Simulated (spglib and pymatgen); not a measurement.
```cif
data_Gd4Mg4Ni16
_chemical_formula_sum 'Gd4 Mg4 Ni16'
_space_group_name_H-M_alt 'F-43m'
_space_group_IT_number 216
_space_group_name_Hall 'F -4 2 3'
_cell_length_a 6.96294
_cell_length_b 6.96294
_cell_length_c 6.96294
_cell_angle_alpha 90.000
_cell_angle_beta 90.000
_cell_angle_gamma 90.000
loop_
_atom_site_label
_atom_site_type_symbol
_atom_site_symmetry_multiplicity
_atom_site_Wyckoff_symbol
_atom_site_fract_x
_atom_site_fract_y
_atom_site_fract_z
_atom_site_occupancy
Gd1 Gd 4 a 0.00000 0.00000 0.00000 1
Mg1 Mg 4 d 0.75000 0.75000 0.75000 1
Ni1 Ni 16 e 0.37639 0.37639 0.37639 1
```

Question: Decompose the zone-centre vibrations into irreducible representations and say which are IR or Raman active.

Answer: Point group -43m, 6 atoms in the primitive cell, 18 modes. Γ = A1 + E + T1 + 4T2. Acoustic: T2. IR active: 3T2. Raman active: A1 + E + 3T2. Silent: T1. (Labels as in phonopy's character tables, standard setting.)

Coordinates from mp-977381 of the Materials Project (computed, not measured). (spglib and pymatgen; tolerance 0.01 Å.)
